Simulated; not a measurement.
# YAlB in the AlB2 type: electron–phonon coupling and resistivity, part 3 of 3

Question: is the lattice of YAlB in the AlB2 type stable, and if so, what are its coupling constant and resistivity?

DFT PBE, scalar-relativistic, plane waves, PAW; PAW set soft_1.

So far, coupling constant λ: step 6 (coupling and resistivity: q 2×2×2, k 6×6×4, scattering 8×8×8) 0.384. Also log mean phonon energy ħω_log (meV): step 6 23.7. The relaxed cell has a = 3.776, c = 4.074 Å (conventional setting).

The structure was built from a prototype and need not be the compound's stable phase.

### Step 7. Resistivity: q 3×3×2, k 6×6×6, scattering 12×12×8

The next rung changes the q mesh, which sets the reach of the force constants and couplings; the k mesh of the density and its response; the scattering mesh, which samples the Fermi surface; the phonon self-energy between the q points, now taken in.

input.yaml

```yaml
crystal:
  lattice:
    - [3.7759400099, 0.0, 0.0]
    - [-1.887970005, 3.2700599717, 0.0]
    - [0.0, 0.0, 4.0738617149]
  atoms:
    - { symbol: "Y", position: [0.0, 0.0, 0.0] }
    - { symbol: B, position: [0.3333333333, 0.6666666667, 0.5] }
    - { symbol: Al, position: [0.6666666667, 0.3333333333, 0.5] }
kpoints:
  mp_grid: { grid: [6, 6, 6] }
hamiltonian:
  xc: pbe
  pseudopotentials: { kind: paw, paw: { folder: soft_1 } }
scf:
  occupations: { method: methfessel_paxton, width: 0.2 }
output:
  eigenvalues: true
phonons:
  method: dfpt
  qmesh: [3, 3, 2]
  temperatures: { t_max: 1000, t_step: 50 }
  qpath:
    path:
      - [[0.0, 0.0, 0.0], [0.5, 0.0, 0.0], [0.33333333, 0.33333333, 0.0], [0.0, 0.0, 0.0], [0.0, 0.0, 0.5], [0.5, 0.0, 0.5], [0.33333333, 0.33333333, 0.5], [0.0, 0.0, 0.5]]
      - [[0.5, 0.0, 0.5], [0.5, 0.0, 0.0]]
      - [[0.33333333, 0.33333333, 0.5], [0.33333333, 0.33333333, 0.0]]
    npoints: 10
  electrical_resistivity:
    mesh: [12, 12, 8]
    temperatures: [20.0, 50.0, 77.0, 100.0, 150.0, 200.0, 300.0, 400.0, 600.0, 800.0]
  superconductivity: { mesh: [12, 12, 8] }
```

The run is started by

```bash
> dft run input.yaml --threads 4 --pin off --max-ram 12288MiB --backend cpu --events-out ev --progress --plain --runs-dir out
```

Numbers of over 12 decimals in the logs are rounded to 6 here.

Log:

```text
[...]
Crystal: 3 atoms, lattice volume = 50.302 Å³
Basis set: ecut = 420 eV, 985 PW (Γ), exchange–correlation on 54×54×60 points (8 copies of the dense FFT grid, shifted against one another)
Bands: 13, of which v1, the nominal top of the filled ones, is band 9 counted from 1 (8 counted from 0)
Symmetry: 12 space group operations
k-points: 28 of 216 (time reversal used)
[...]
gaps at the Fermi level over the full bandwidth under μ* = 0.1, 0.407 K: 0.193 to 0.351 meV
[...]
not converged in the mesh (λ, the transition temperature): between neighbouring meshes, the two finest first, λ moves by 15.02 % and the anisotropic transition temperature over the full bandwidth at μ* = 0.13 by 67.42 %; converged means that the two finest part by at most 2.00 % and 5.00 %
  vibrations of 18 cells: unjudged by the run; compare a larger repeat
[...]
[key lines of the parts left out:]
SCF converged after 9 iterations
Free energy (F): -4543.297488 eV
Fermi energy:    9.517224 eV
```

Elapsed: 2.5 min, on 4 threads of Intel Xeon at 2.80GHz (Skylake/Cascade Lake), shared host; peak memory 2.6 GiB; 9.6 min of CPU time.

Numbers from this step:

```
zero point energy                                 : 0.1626 eV/cell
highest frequency, solved or plainly interpolated : 584.7 cm⁻¹
Debye temperature (second moment)                 : 617 K
resistivity at 300 K                              : 26.85 μΩ cm, mean of the axes
coupling constant λ                               : 0.4338
density of states at the Fermi level              : 0.5927 states/eV a spin and cell
log mean phonon energy ħω_log                     : 23.38 meV
transport coupling constant λ_tr                  : 0.4334, 0.4334, 0.5121 (xx, yy, zz)
Drude plasma energy                               : 4.548, 4.548, 3.964 eV (xx, yy, zz)
resistivity times mean free path                  : 13.65, 13.65, 17.72 × 10⁻¹⁶ Ω m² (xx, yy, zz)
second-moment phonon energy ħω₂                   : 30.30 meV
```

Resistivity, by row:

| T (K) | ρ_xx (μΩ cm) | ρ_yy | ρ_zz | ρ by Ziman's lowest order, mean | ρ by relaxation times, mean | within 2 % of the coarser mesh |
| --- | --- | --- | --- | --- | --- | --- |
| 20 | 0.007001 | 0.007001 | 0.009236 | 0.02083 | 0.008749 | no |
| 50 | 0.6702 | 0.6702 | 0.9591 | 1.079 | 0.7358 | no |
| 77 | 2.354 | 2.354 | 3.504 | 3.229 | 2.567 | no |
| 100 | 4.219 | 4.219 | 6.426 | 5.488 | 4.644 | no |
| 150 | 8.745 | 8.745 | 13.64 | 10.85 | 9.763 | no |
| 200 | 13.42 | 13.42 | 20.97 | 16.33 | 15.04 | no |
| 300 | 22.71 | 22.71 | 35.15 | 27.16 | 25.42 | no |
| 400 | 31.83 | 31.83 | 48.82 | 37.79 | 35.53 | no |
| 600 | 49.91 | 49.91 | 75.44 | 58.77 | 55.39 | no |
| 800 | 68.07 | 68.07 | 101.7 | 79.72 | 75.16 | no |

By its own test the run is not converged in the mesh. λ = 0.434 and 26.9 μΩ cm at 300 K, against 0.384 and 27.3 in the run with q 2×2×2, k 6×6×4, scattering 8×8×8 (+13.0 % and -1.6 %). The run's own test puts 41 % between its two finest meshes on the component of the resistivity at 300 K that moves most, more than that change. By the run's own test λ moves by 15 % between its two finest scattering meshes.

### Step 8. Coupling and resistivity: scattering mesh 18×18×12

The next rung changes the scattering mesh, which samples the Fermi surface.

input.yaml: that of step 7 with these lines changed.

```diff
@@ -29,4 +29,4 @@
   electrical_resistivity:
-    mesh: [12, 12, 8]
+    mesh: [18, 18, 12]
     temperatures: [20.0, 50.0, 77.0, 100.0, 150.0, 200.0, 300.0, 400.0, 600.0, 800.0]
-  superconductivity: { mesh: [12, 12, 8] }
+  superconductivity: { mesh: [18, 18, 12] }
```

Log:

```text
[...]
Crystal: 3 atoms, lattice volume = 50.302 Å³
Basis set: ecut = 420 eV, 985 PW (Γ), exchange–correlation on 54×54×60 points (8 copies of the dense FFT grid, shifted against one another)
Bands: 13, of which v1, the nominal top of the filled ones, is band 9 counted from 1 (8 counted from 0)
Symmetry: 12 space group operations
k-points: 28 of 216 (time reversal used)
[...]
0.14      0.871         0.885         0.752         0.756         0.798         0.811          0.813
      0.16      0.488         0.496         0.423         0.425         0.458         0.465          0.467
      0.20      0.097         0.098    none_found    none_found         0.110         0.111          0.113
  none_found: no transition down to 0.1 K
[...]
vibrations of 18 cells: unjudged by the run; compare a larger repeat
[...]
[key lines of the parts left out:]
SCF converged after 9 iterations
Free energy (F): -4543.297488 eV
Fermi energy:    9.517224 eV
```

Run time: 3 min. Hardware: 4 threads; peak memory 2.6 GiB; 11 min of CPU time.

Numbers from this step:

- resistivity at 300 K: 25.42 μΩ cm, mean of the axes
- coupling constant λ: 0.4505
- density of states at the Fermi level: 0.6126 states/eV a spin and cell
- log mean phonon energy ħω_log: 23.37 meV
- transport coupling constant λ_tr: 0.4432, 0.4432, 0.5554 (xx, yy, zz)
- Drude plasma energy: 4.59, 4.59, 4.465 eV (xx, yy, zz)
- resistivity times mean free path: 13.45, 13.45, 14.49 × 10⁻¹⁶ Ω m² (xx, yy, zz)

Some points of the scattering mesh along the symmetry lines, up to three branches each (those of largest λ), at most 39 rows; the frequencies are those of the scattering step, which can differ from the solved and plainly interpolated ones; single rows converge slowly. Mode couplings:

| q1 | q2 | q3 | branch | ħω (meV) | λ_q | half width (meV) |
| --- | --- | --- | --- | --- | --- | --- |
| 0.1667 | 0.1667 | 0 | 1 | 13.11 | 0.0581 | 0.0192 |
| 0.1667 | 0.1667 | 0 | 3 | 16.67 | 0.106 | 0.057 |
| 0.1667 | 0.1667 | 0 | 4 | 21.75 | 0.243 | 0.221 |
| 0 | 0 | 0.5 | 1 | 18.17 | 0.0205 | 0.013 |
| 0 | 0 | 0.5 | 6 | 29.31 | 0.168 | 0.278 |
| 0 | 0 | 0.5 | 7 | 31.4 | 0.104 | 0.198 |
| 0.2222 | 0.2222 | 0.5 | 1 | 13.32 | 0.0909 | 0.0311 |
| 0.2222 | 0.2222 | 0.5 | 3 | 17.87 | 0.0664 | 0.0408 |
| 0.2222 | 0.2222 | 0.5 | 5 | 33.41 | 0.103 | 0.221 |
| 0.5 | 0 | 0.1667 | 3 | 19.15 | 0.0756 | 0.0534 |
| 0.5 | 0 | 0.1667 | 4 | 28.5 | 0.0697 | 0.109 |
| 0.5 | 0 | 0.1667 | 6 | 35.2 | 0.0648 | 0.155 |
| 0.3333 | 0.3333 | 0 | 1 | 16.08 | 0.195 | 0.0971 |
| 0.3333 | 0.3333 | 0 | 2 | 18.13 | 0.191 | 0.121 |
| 0.3333 | 0.3333 | 0 | 4 | 28.48 | 0.0512 | 0.0799 |

By its own test the run is not converged in the mesh. λ = 0.451 and 25.4 μΩ cm at 300 K, against 0.434 and 26.9 in the run with q 3×3×2, k 6×6×6, scattering 12×12×8 (+3.8 % and -5.3 %). The run's own test puts 17 % between its two finest meshes on the component of the resistivity at 300 K that moves most, more than that change.

### Step 9. Resistivity: q 3×3×2, k 9×9×8, scattering 12×12×12

The next rung changes the k mesh of the density and its response; the scattering mesh, which samples the Fermi surface.

input.yaml: that of step 8 with these lines changed.

```diff
@@ -10,3 +10,3 @@
 kpoints:
-  mp_grid: { grid: [6, 6, 6] }
+  mp_grid: { grid: [9, 9, 8] }
 hamiltonian:
@@ -29,4 +29,4 @@
   electrical_resistivity:
-    mesh: [18, 18, 12]
+    mesh: [12, 12, 12]
     temperatures: [20.0, 50.0, 77.0, 100.0, 150.0, 200.0, 300.0, 400.0, 600.0, 800.0]
-  superconductivity: { mesh: [18, 18, 12] }
+  superconductivity: { mesh: [12, 12, 12] }
```

Log:

```text
[...]
Crystal: 3 atoms, lattice volume = 50.302 Å³
Basis set: ecut = 420 eV, 985 PW (Γ), exchange–correlation on 54×54×60 points (8 copies of the dense FFT grid, shifted against one another)
Bands: 13, of which v1, the nominal top of the filled ones, is band 9 counted from 1 (8 counted from 0)
Symmetry: 12 space group operations
k-points: 60 of 648 (time reversal used)
[...]
0.14      0.867         0.881         0.749         0.741         0.801         0.780          0.783
      0.16      0.486         0.493         0.421         0.415         0.461         0.447          0.450
      0.20      0.096         0.098    none_found    none_found         0.111         0.107          0.108
  none_found: no transition down to 0.1 K
[...]
vibrations of 18 cells: unjudged by the run; compare a larger repeat
[...]
[key lines of the parts left out:]
SCF converged after 9 iterations
Free energy (F): -4543.298451 eV
Fermi energy:    9.586490 eV
```

Wall time 3.6 min (4 threads); peak memory 2.6 GiB.

This step gave:

```
zero point energy                                 : 0.1624 eV/cell
highest frequency, solved or plainly interpolated : 586.1 cm⁻¹
Debye temperature (second moment)                 : 618 K
resistivity at 300 K                              : 25.69 μΩ cm, mean of the axes
coupling constant λ                               : 0.4501
density of states at the Fermi level              : 0.6165 states/eV a spin and cell
log mean phonon energy ħω_log                     : 23.39 meV
transport coupling constant λ_tr                  : 0.4459, 0.4459, 0.5534 (xx, yy, zz)
Drude plasma energy                               : 4.516, 4.516, 4.447 eV (xx, yy, zz)
resistivity times mean free path                  : 13.97, 13.97, 14.32 × 10⁻¹⁶ Ω m² (xx, yy, zz)
second-moment phonon energy ħω₂                   : 30.34 meV
```

By its own test the run is not converged in the mesh. λ = 0.450 and 25.7 μΩ cm at 300 K, against 0.434 and 26.9 in the run with q 3×3×2, k 6×6×6, scattering 12×12×8 (+3.8 % and -4.3 %). The run's own test puts 53 % between its two finest meshes on the component of the resistivity at 300 K that moves most, more than that change. By the run's own test λ moves by 10 % between its two finest scattering meshes.

### Step 10. All levels side by side

Times are for 4 threads of Intel Xeon at 2.80GHz (Skylake/Cascade Lake), shared host. The series side by side:

| no. | run | resistivity at 300 K (μΩ cm, mean of the axes) | coupling constant λ | log mean phonon energy ħω_log (meV) | time | memory (GiB) |
| --- | --- | --- | --- | --- | --- | --- |
| 1 | q 2×2×2, k 6×6×4, scattering 8×8×8 | 27.29 | 0.3839 | 23.69 | 29 s | 0.79 |
| 2 | q 3×3×2, k 6×6×6, scattering 12×12×8 | 26.85 | 0.4338 | 23.38 | 2.5 min | 2.6 |
| 3 | q 3×3×2, k 6×6×6, scattering 18×18×12 | 25.42 | 0.4505 | 23.37 | 3 min | 2.6 |
| 4 | q 3×3×2, k 9×9×8, scattering 12×12×12 | 25.69 | 0.4501 | 23.39 | 3.6 min | 2.6 |

The runs together, line α²F. Table of Eliashberg function α²F, α²F by phonon energy; read off at these points:

| phonon energy (meV) | q 2×2×2, k 6×6×4, scattering 8×8×8 | q 3×3×2, k 6×6×6, scattering 12×12×8 | q 3×3×2, k 6×6×6, scattering 18×18×12 | q 3×3×2, k 9×9×8, scattering 12×12×12 |
| --- | --- | --- | --- | --- |
| 2.50 | 0 | 8.4e-6 | 8.4e-6 | 8.4e-6 |
| 5.00 | 1.7e-4 | 5.5e-4 | 8.5e-4 | 7.0e-4 |
| 7.50 | 0.00166 | 0.00351 | 0.00387 | 0.00413 |
| 10.00 | 0.00716 | 0.0138 | 0.0168 | 0.0175 |
| 12.50 | 0.124 | 0.106 | 0.112 | 0.111 |
| 15.00 | 0.135 | 0.148 | 0.145 | 0.146 |
| 16.00 | 0.216 | 0.246 | 0.260 | 0.246 |
| 17.09 | 0.271 | 0.250 | 0.236 | 0.191 |
| 17.50 | 0.197 | 0.266 | 0.260 | 0.270 |
| 20.00 | 0.0427 | 0.0266 | 0.0358 | 0.0300 |
| 22.50 | 0.0239 | 0.0703 | 0.0826 | 0.0883 |
| 25.00 | 0.0659 | 0.0844 | 0.0807 | 0.0816 |
| 27.50 | 0.140 | 0.147 | 0.165 | 0.165 |
| 30.00 | 0.268 | 0.252 | 0.261 | 0.264 |
| 30.65 | 0.312 | 0.206 | 0.211 | 0.234 |
| 32.50 | 0.195 | 0.109 | 0.104 | 0.108 |
| 33.37 | 0.451 | 0.358 | 0.347 | 0.312 |
| 33.91 | 0.265 | 0.553 | 0.581 | 0.521 |
| 34.45 | 0.194 | 0.473 | 0.530 | 0.523 |
| 35.00 | 0.154 | 0.354 | 0.351 | 0.377 |
| 37.50 | 0.0394 | 0.0466 | 0.0515 | 0.0496 |
| 40.00 | 0.0174 | 0.0157 | 0.0166 | 0.0168 |
| 42.50 | 0.0170 | 0.0175 | 0.0180 | 0.0187 |
| 45.00 | 0.0470 | 0.0425 | 0.0434 | 0.0447 |
| 47.50 | 0 | 0.00199 | 0.00367 | 0.00268 |
| 50.00 | 0 | 0 | 0 | 0 |
| 52.50 | 0 | 0 | 0 | 0 |
| 55.00 | 0 | 0 | 0 | 0 |
| 57.50 | 0 | 0 | 0 | 0 |
| 60.00 | 0 | 0 | 0 | 0 |
| 62.50 | 0 | 0.0112 | 0.0145 | 0.0134 |
| 65.00 | 0.0904 | 0.0663 | 0.0691 | 0.0717 |
| 67.50 | 0.124 | 0.139 | 0.144 | 0.145 |
| 68.63 | 0.602 | 0.104 | 0.117 | 0.113 |

### Step 11. Outcome

```
run                                             : PBE, q 3×3×2, k 9×9×8, scattering 12×12×12
coupling constant λ                             : 0.450
log mean phonon energy ħω_log                   : 23.4 meV
states at the Fermi level                       : 0.617 states/eV/spin/cell
resistivity at 300 K                            : 23.5, 23.5, 30.1 μΩ cm (xx, yy, zz)
Drude plasma energy                             : 4.52, 4.52, 4.45 eV (xx, yy, zz)
resistivity times mean free path                : 14.0, 14.0, 14.3 × 10⁻¹⁶ Ω m² (xx, yy, zz)
change between its two finest scattering meshes : λ 10 %, resistivity at 300 K 53 %
time of that run                                : 3.6 min
```

**Reading.** On the last rung that gave a resistivity at the base settings (q 3×3×2, k 9×9×8, scattering 12×12×12), YAlB in the AlB2 type has λ = 0.45 and a phonon-limited resistivity of 25.7 μΩ cm at 300 K. Across the runs of step 10 the resistivity at 300 K runs from 25.4 μΩ cm, mean of the axes (q 3×3×2, k 6×6×6, scattering 18×18×12) to 27.3 μΩ cm, mean of the axes (q 2×2×2, k 6×6×4, scattering 8×8×8), while the wall time spans a factor of 7.4. The coupling is moderate (λ = 0.45), so phonons raise the electrons' mass at the Fermi surface by about 45 %. By the run's own test λ moves by 10 % between the two scattering meshes. Values of ρ(T) under 50 K rest on the softest modes, mostly interpolated ones, and are the least sure of the table. The high-temperature form ρ = 2π k_B T λ_tr/(ħ ε₀ ω_p²) gives 26.4 μΩ cm along x at 300 K, against 23.5 from the Boltzmann equation. Conduction is anisotropic: the resistivity differs by a factor of 1.3 between the axes. By their share in the modes' patterns, Y atoms take 44 % of λ. The three lowest branches give 46 % of λ. By the run's own test, which takes the component that moves most, the resistivity at 300 K moves by 53 % between its two finest scattering meshes, so it is not converged. In the run quoted no mode is imaginary at the wavevectors of the 3×3×2 mesh; wavevectors off that mesh are interpolated. Only scattering by harmonic phonons counts; impurities, grain boundaries and thermal expansion are left out. The phonon runs are not spin-polarised. The structure was built by hand as an ordered model, and its stability against other phases was not tested.

[Logs are printed without paths, hosts, clocks, repeated set-up lines and the standing remarks that a program may print on its own settings, such as how far it seeks lower states.]

[Hosts, paths, dates, database ids (printed as entryN), source tags and the programs' standing remarks are cut or masked in the printed files.]
